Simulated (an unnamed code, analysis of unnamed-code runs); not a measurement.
# Moving an added electron between V sites in VP2O7 (P2_1), part 2 of 3

Question: does an added electron stay on the V atom where it is started in VP2O7 (P2_1), and if so, how high is the barrier for a hop to another V site nearby? Model: a cell of 80 host atoms.

unnamed code; plane-wave PAW DFT, PBEsol+U; relaxation of all atoms of a supercell at fixed charge in a uniform background; PAW set soft_1.

So far. Step 2 (The cell without the carrier): The largest displacement from an ideal site is 0.019 Å.

## (3) The electron on the first site

The nearest neighbour or neighbours of the site start displaced and the site's starting moment is changed by the carrier's spin, since a carrier doesn't trap itself in the undistorted lattice.

A.relax/input.yaml

```yaml
crystal:
  lattice:
    - [-6.69621876, 7.95125053, 6.60479662]
    - [2.93641329, -7.95125053, 6.65077796]
    - [6.69621876, 7.95125053, -6.60479662]
  atoms:
    - { symbol: V, position: [0.136707, 0.030157, 0.894335], spin: 1.0 }
    - { symbol: V, position: [0.136703, 0.530206, 0.394349], spin: 1.0 }
    - { symbol: V, position: [0.63656, 0.030071, 0.394271], spin: 1.0 }
    - { symbol: V, position: [0.636656, 0.530179, 0.894346], spin: 1.0 }
    - { symbol: V, position: [0.11352, 0.469413, 0.856654], spin: 1.0 }
    - { symbol: V, position: [0.113508, 0.969395, 0.356684], spin: 1.0 }
    - { symbol: V, position: [0.613595, 0.469476, 0.356744], spin: 2.0 }
    - { symbol: V, position: [0.613606, 0.96946, 0.856744], spin: 1.0 }
    - { symbol: P, position: [0.167344, 0.170649, 0.235824] }
    - { symbol: P, position: [0.167346, 0.670588, 0.735738] }
    - { symbol: P, position: [0.667328, 0.170538, 0.735675] }
    - { symbol: P, position: [0.667273, 0.67054, 0.235678] }
    - { symbol: P, position: [0.164455, 0.449914, 0.10485] }
    - { symbol: P, position: [0.164436, 0.950006, 0.604931] }
    - { symbol: P, position: [0.664369, 0.449964, 0.604944] }
    - { symbol: P, position: [0.664414, 0.949965, 0.10495] }
    - { symbol: P, position: [0.314518, 0.329059, 0.746887] }
    - { symbol: P, position: [0.314498, 0.829018, 0.246913] }
    - { symbol: P, position: [0.814565, 0.329091, 0.247004] }
    - { symbol: P, position: [0.814558, 0.829005, 0.746967] }
    - { symbol: P, position: [0.404418, 0.049615, 0.964699] }
    - { symbol: P, position: [0.404395, 0.549655, 0.464703] }
    - { symbol: P, position: [0.9043, 0.049663, 0.464614] }
    - { symbol: P, position: [0.904378, 0.549702, 0.964691] }
    - { symbol: O, position: [0.098715, 0.475979, 0.208422] }
    - { symbol: O, position: [0.098702, 0.976055, 0.70849] }
    - { symbol: O, position: [0.598644, 0.476242, 0.708561] }
    - { symbol: O, position: [0.598622, 0.976078, 0.208478] }
    - { symbol: O, position: [0.460892, 0.476919, 0.849522] }
    - { symbol: O, position: [0.460865, 0.976962, 0.349581] }
    - { symbol: O, position: [0.960947, 0.476873, 0.34957] }
    - { symbol: O, position: [0.960936, 0.976773, 0.84948] }
    - { symbol: O, position: [0.085565, 0.260441, 0.259734] }
    - { symbol: O, position: [0.085614, 0.760444, 0.759646] }
    - { symbol: O, position: [0.58561, 0.260399, 0.759547] }
    - { symbol: O, position: [0.585479, 0.760274, 0.259481] }
    - { symbol: O, position: [0.315746, 0.340842, 0.38929] }
    - { symbol: O, position: [0.315748, 0.840714, 0.889163] }
    - { symbol: O, position: [0.815752, 0.340716, 0.888996] }
    - { symbol: O, position: [0.815668, 0.840742, 0.389048] }
    - { symbol: O, position: [0.174304, 0.077439, 0.07692] }
    - { symbol: O, position: [0.174288, 0.577418, 0.57683] }
    - { symbol: O, position: [0.674125, 0.077054, 0.576621] }
    - { symbol: O, position: [0.674134, 0.577104, 0.076657] }
    - { symbol: O, position: [0.297755, 0.158915, 0.725164] }
    - { symbol: O, position: [0.297788, 0.6588, 0.225072] }
    - { symbol: O, position: [0.797734, 0.158894, 0.225229] }
    - { symbol: O, position: [0.797778, 0.658779, 0.725138] }
    - { symbol: O, position: [0.207473, 0.308791, 0.050092] }
    - { symbol: O, position: [0.207457, 0.808881, 0.550141] }
    - { symbol: O, position: [0.707258, 0.308722, 0.550171] }
    - { symbol: O, position: [0.707437, 0.808871, 0.050281] }
    - { symbol: O, position: [0.481796, 0.023447, 0.872752] }
    - { symbol: O, position: [0.473255, 0.526661, 0.373553] }
    - { symbol: O, position: [0.981761, 0.023556, 0.372774] }
    - { symbol: O, position: [0.981855, 0.523686, 0.872879] }
    - { symbol: O, position: [0.24885, 0.422344, 0.847093] }
    - { symbol: O, position: [0.248821, 0.922223, 0.347126] }
    - { symbol: O, position: [0.757874, 0.420026, 0.347109] }
    - { symbol: O, position: [0.749017, 0.922443, 0.847287] }
    - { symbol: O, position: [0.07707, 0.398516, 0.961402] }
    - { symbol: O, position: [0.077023, 0.898648, 0.461529] }
    - { symbol: O, position: [0.574698, 0.394052, 0.46785] }
    - { symbol: O, position: [0.577102, 0.898535, 0.961448] }
    - { symbol: O, position: [0.122089, 0.022716, 0.234256] }
    - { symbol: O, position: [0.121997, 0.522611, 0.734105] }
    - { symbol: O, position: [0.622141, 0.022773, 0.734289] }
    - { symbol: O, position: [0.622798, 0.526265, 0.226874] }
    - { symbol: O, position: [0.312342, 0.100998, 0.928751] }
    - { symbol: O, position: [0.312347, 0.601108, 0.428811] }
    - { symbol: O, position: [0.81221, 0.101005, 0.42865] }
    - { symbol: O, position: [0.812315, 0.601133, 0.928807] }
    - { symbol: O, position: [0.248598, 0.239232, 0.575313] }
    - { symbol: O, position: [0.248587, 0.739231, 0.07536] }
    - { symbol: O, position: [0.74858, 0.239259, 0.075434] }
    - { symbol: O, position: [0.75657, 0.755832, 0.588954] }
    - { symbol: O, position: [0.483463, 0.173478, 0.135823] }
    - { symbol: O, position: [0.490907, 0.690874, 0.648836] }
    - { symbol: O, position: [0.990669, 0.190794, 0.648763] }
    - { symbol: O, position: [0.990715, 0.690765, 0.148826] }
total_charge: -1
basis:
  ecutwfc: 420
  xc_grid: 2
hamiltonian:
  xc: pbesol
  hubbard:
    sites: [{ species: V, l: d, u_eff: 4.5 }]
    projectors: ortho-atomic
  pseudopotentials: { kind: paw, paw: { folder: soft_1 }, xc_functional: pbe }
kpoints:
  mp_grid: { grid: [1, 1, 1] }
magnetization:
  spin_polarized: true
  initial_magnetization: 9
  spin_locking: { lock_magnetization: hard }
scf:
  occupations: { method: fermi_dirac, width: 0.01 }
  max_iter: 120
  lower_state_search: "off"
output:
  forces: true
relax:
  f_tol: 0.015
  max_steps: 70
  escape_saddle: false
checkpoint:
  write: "../A.relax.run"
  compress: false
  write_wavefunctions: true
  write_every: 100000
```

On the command line:

```
> dft run input.yaml --threads 32 --pin off --max-ram 84787MiB --backend cuda --events-out ev --progress --plain --runs-dir out --max-vram 78GiB
```

Numbers of over 12 decimals in the logs are rounded to 6 here.

The program printed:

```text
[...]
Crystal: 80 atoms, lattice volume = 1016.639 Å³
Basis set: ecut = 420 eV, 19829 PW (Γ), exchange–correlation on 180×150×180 points (8 copies of the dense FFT grid, shifted against one another)
Bands: 345, of which v1, the nominal top of the filled ones, is band 261 counted from 1 (260 counted from 0)
Symmetry: 1 space group operations
[...]
k-points: 1
[...]
Starting moments: Σ|m| = 9 μB on 8 of 80 sites
[...]
SCF iter   1: F=—  HF=-66358.467298 eV  |Δ(HF+E_count)|=         —  Δρ=5.80e-2 (↑5.80e-2 ↓4.92e-2)  dr2=1.47e2  dr2_m=2.63e0  M=9.000 μB ∫|m|=15.023 μB  Hψ=2956
[...]
SCF iter   2: F=—  HF=-66337.292688 eV  |Δ(HF+E_count)|=    2.12e1  Δρ=5.58e-2 (↑5.58e-2 ↓3.02e-2)  dr2=8.03e1  dr2_m=5.86e0  M=9.000 μB ∫|m|=13.143 μB  Hψ=1358
[...]
SCF iter  37: F=-66334.810403 eV  HF=-66334.810404 eV  |Δ(HF+E_count)|=   1.10e-5  Δρ=1.39e-5 (↑1.39e-5 ↓8.55e-6)  dr2=3.20e-6  dr2_m=4.73e-7  M=9.000 μB ∫|m|=11.070 μB  Hψ=2353
SCF 1 converged in 37 iterations: F = -66334.810403 eV  dr2 = 3.20e-6
[...]
relax step   1: F+E_penalty+E_count = -66334.81040346 eV  Δ(F+E_penalty+E_count) = +0.000e0 eV  max|allowed force component| = 5.319e0 eV/Å  Δτ_max = 0.0000 Å  (37 SCF iters, dr2 threshold 5.63e-6 eV, accepted)
[...]
relax step  10: F+E_penalty+E_count = -66335.98929260 eV  Δ(F+E_penalty+E_count) = -3.140e-4 eV  max|allowed force component| = 1.346e-2 eV/Å  Δτ_max = 0.0072 Å  (10 SCF iters, dr2 threshold 2.70e-7 eV, accepted)
[...]
iter 1 solved again at ethr=3.97e-11 eV; its pass at ethr=3.10e-3 eV (dr2=2.07e-7 eV) is discarded
SCF iter   1: F=—  HF=-66335.989293 eV  |Δ(HF+E_count)|=         —  Δρ=4.40e-6 (↑4.40e-6 ↓2.36e-6)  dr2=2.07e-7  dr2_m=3.40e-8  M=9.000 μB ∫|m|=11.035 μB  Hψ=2435
[...]
SCF iter   2: F=—  HF=-66335.989293 eV  |Δ(HF+E_count)|=   8.23e-8  Δρ=3.55e-6 (↑3.55e-6 ↓9.13e-7)  dr2=5.57e-8  dr2_m=3.00e-8  M=9.000 μB ∫|m|=11.035 μB  Hψ=2085
[...]
SCF iter   5: F=-66335.989294 eV  HF=-66335.989294 eV  |Δ(HF+E_count)|=   4.05e-7  Δρ=2.69e-6 (↑2.69e-6 ↓1.20e-6)  dr2=9.29e-8  dr2_m=1.30e-8  M=9.000 μB ∫|m|=11.035 μB  Hψ=2273
SCF 11 converged in 5 iterations: F = -66335.989294 eV  dr2 = 9.29e-8
relax step  11: F+E_penalty+E_count = -66335.98929372 eV  Δ(F+E_penalty+E_count) = -1.121e-6 eV  max|allowed force component| = 1.349e-2 eV/Å  Δτ_max = 0.0000 Å  (5 SCF iters, accepted)
[...]
NSCF: frozen V_eff on 1 k-points
[...]
SCF converged after 5 iterations
Magnetization: 9.0000 μB (265.0000 up, 256.0000 down)
Absolute magnetization: 11.0697 μB (∫|ρ↑−ρ↓|, with the PAW one-centre terms)
[...]
Per-site moments (μB) at R_I (Å): [(0.830841, 0.774497), (0.827408, 0.775755), (0.828037, 0.770836), [... 7 left out ...]
Free energy (F): -66335.989294 eV
[...]
Internal energy: -66335.989294 eV  (E = F + TS)
E sigma→0 (E₀):  -66335.989294 eV
Fermi energy:    4.586916 (↑ 4.586916, ↓ 4.668023) eV
[...]
--- Forces (eV/Å), atoms counted from 1 ---
  atom   1  V      0.00143912    -0.00386861     0.00030612
  atom   2  V     -0.00158329    -0.00100767     0.00164372
  [... 4 atoms left out ...]
  [... 74 more lines of this table ...]
  max |Σ_I F_I| component: 5.64e-5 eV/Å
--- Band table (eV) ---
[...]
Occupation matrices written to <dir>
--- Relaxed structure (11 steps of the walk, 10 accepted, 0 SCFs on fresh bases) ---
  F+E_penalty+E_count = -66335.98929372 eV   max|allowed force component| = 1.349e-2 eV/Å
  atoms:
    - { symbol: V, position: [0.135608, 0.028205, 0.895156] }
    - { symbol: V, position: [0.134705, 0.528715, 0.392957] }
    [... 4 atoms left out ...]
  [... 74 more lines of this table ...]
```

Run time: 22 s. Hardware: 1 × NVIDIA GB200 with 32 threads of Arm Neoverse V2, shared host; peak memory 1.7 GiB; 73 s of CPU time.

Step by step:

```csv
step,energy less that of the first step (eV),largest force component (eV/Å)
1,0.0000,5.3185
2,-0.8482,2.3941
3,0.5993,2.9055
4,-1.1528,0.1932
5,-1.1666,0.1005
6,-1.1722,0.0695
7,-1.1760,0.0656
8,-1.1777,0.0367
9,-1.1786,0.0294
10,-1.1789,0.0135
11,-1.1789,0.0135
```

Relaxation step 3 was tried and not accepted.

The atoms that moved most (Å):

```csv
atom,dx,dy,dz,length
O59,0.075,0.022,-0.061,0.099
O47,-0.082,0.008,0.037,0.091
O70,0.081,-0.008,-0.022,0.085
O42,-0.008,-0.035,-0.071,0.080
O36,-0.031,-0.025,0.069,0.080
O63,-0.001,-0.075,0.017,0.077
O54,-0.059,-0.040,0.025,0.075
O31,-0.059,-0.034,0.023,0.072
```

The moves above count from the input, in which the site's nearest neighbours were already displaced; the distances below compare with the cell without the carrier.

Distances from V7 without and with the electron:

```csv
atom,without (Å),with (Å)
O54,1.88,1.96
O59,1.88,1.97
O63,1.93,2.00
O77,1.94,1.99
O68,1.94,2.00
O76,1.95,2.02
```

The largest changes of the moments are 0.70 μB on V7, 0.03 μB on V8 and 0.01 μB on O54. The largest part sits on the chosen site.

## (4) The electron on the second site

The same start is made on the second site, to get the end of the hop.

B.relax/input.yaml

```yaml
crystal:
  lattice:
    - [-6.69621876, 7.95125053, 6.60479662]
    - [2.93641329, -7.95125053, 6.65077796]
    - [6.69621876, 7.95125053, -6.60479662]
  atoms:
    - { symbol: V, position: [0.136707, 0.030157, 0.894335], spin: 1.0 }
    - { symbol: V, position: [0.136703, 0.530206, 0.394349], spin: 1.0 }
[... 16 atom lines left out ...]
    - { symbol: P, position: [0.814565, 0.329091, 0.247004] }
[... 1 atom line left out ...]
    - { symbol: P, position: [0.404418, 0.049615, 0.964699] }
[... 31 atom lines left out ...]
    - { symbol: O, position: [0.473286, 0.026696, 0.873569] }
[... 5 atom lines left out ...]
    - { symbol: O, position: [0.749013, 0.422548, 0.347298] }
[... 15 atom lines left out ...]
    - { symbol: O, position: [0.756576, 0.255895, 0.088978] }
[... 1 atom line left out ...]
    - { symbol: O, position: [0.49088, 0.19074, 0.148812] }
[... 2 atom lines left out ...]
    - { symbol: O, position: [0.990715, 0.690765, 0.148826] }
total_charge: -1
basis:
  ecutwfc: 420
  xc_grid: 2
hamiltonian:
  xc: pbesol
  hubbard:
    sites: [{ species: V, l: d, u_eff: 4.5 }]
    projectors: ortho-atomic
  pseudopotentials: { kind: paw, paw: { folder: soft_1 }, xc_functional: pbe }
kpoints:
  mp_grid: { grid: [1, 1, 1] }
magnetization:
  spin_polarized: true
  initial_magnetization: 9
  spin_locking: { lock_magnetization: hard }
scf:
  occupations: { method: fermi_dirac, width: 0.01 }
  max_iter: 120
  lower_state_search: "off"
output:
  forces: true
relax:
  f_tol: 0.015
  max_steps: 70
  escape_saddle: false
checkpoint:
  write: "../B.relax.run"
  compress: false
  write_wavefunctions: true
  write_every: 100000
```

The program printed:

```text
[...]
Crystal: 80 atoms, lattice volume = 1016.639 Å³
Basis set: ecut = 420 eV, 19829 PW (Γ), exchange–correlation on 180×150×180 points (8 copies of the dense FFT grid, shifted against one another)
Bands: 345, of which v1, the nominal top of the filled ones, is band 261 counted from 1 (260 counted from 0)
Symmetry: 1 space group operations
[...]
k-points: 1
[...]
Starting moments: Σ|m| = 9 μB on 8 of 80 sites
[...]
SCF iter   1: F=—  HF=-66358.477682 eV  |Δ(HF+E_count)|=         —  Δρ=5.80e-2 (↑5.80e-2 ↓4.92e-2)  dr2=1.47e2  dr2_m=2.63e0  M=9.000 μB ∫|m|=15.023 μB  Hψ=2947
[...]
SCF iter   2: F=—  HF=-66337.307230 eV  |Δ(HF+E_count)|=    2.12e1  Δρ=5.58e-2 (↑5.58e-2 ↓3.02e-2)  dr2=8.04e1  dr2_m=5.87e0  M=9.000 μB ∫|m|=13.143 μB  Hψ=1358
[...]
Per-site moments (μB) at R_I (Å): [(0.827216, 0.775568), (0.831034, 0.774624), (0.818253, 0.760457), [... 7 left out ...]
Free energy (F): -66335.989429 eV
[...]
Internal energy: -66335.989429 eV  (E = F + TS)
E sigma→0 (E₀):  -66335.989429 eV
Fermi energy:    4.588350 (↑ 4.588350, ↓ 4.668026) eV
[...]
--- Forces (eV/Å), atoms counted from 1 ---
  atom   1  V      0.00068268    -0.00084782    -0.00222782
  atom   2  V     -0.00202770    -0.00134434     0.00188425
  [... 4 atoms left out ...]
  [... 74 more lines of this table ...]
  max |Σ_I F_I| component: 1.56e-5 eV/Å
--- Band table (eV) ---
[...]
Occupation matrices written to <dir>
--- Relaxed structure (11 steps of the walk, 9 accepted, 0 SCFs on fresh bases) ---
  F+E_penalty+E_count = -66335.98942874 eV   max|allowed force component| = 8.947e-3 eV/Å
  atoms:
    - { symbol: V, position: [0.134745, 0.028719, 0.892962] }
    - { symbol: V, position: [0.135666, 0.528316, 0.395215] }
    [... 4 atoms left out ...]
  [... 74 more lines of this table ...]
[key lines of the parts left out:]
SCF converged after 13 iterations
Magnetization: 9.0000 μB (265.0000 up, 256.0000 down)
```

Elapsed: 19 s, on 1 × NVIDIA GB200 with 32 threads; peak memory 1.7 GiB.

Distances from V8 without and with the electron:

```csv
atom,without (Å),with (Å)
O53,1.88,1.96
O60,1.88,1.97
O64,1.93,2.00
O78,1.94,1.99
O67,1.94,2.00
O75,1.95,2.02
```

The largest changes of the moments are 0.70 μB on V8, 0.03 μB on V7 and 0.01 μB on O53. The largest part sits on the chosen site.

(Part 2 of 3 ends here.)

[Logs are printed without paths, hosts, clocks, repeated set-up lines and the standing remarks that a program may print on its own settings, such as how far it seeks lower states.]

[Hosts, paths, dates, database ids (printed as entryN), source tags and the programs' standing remarks are cut or masked in the printed files.]
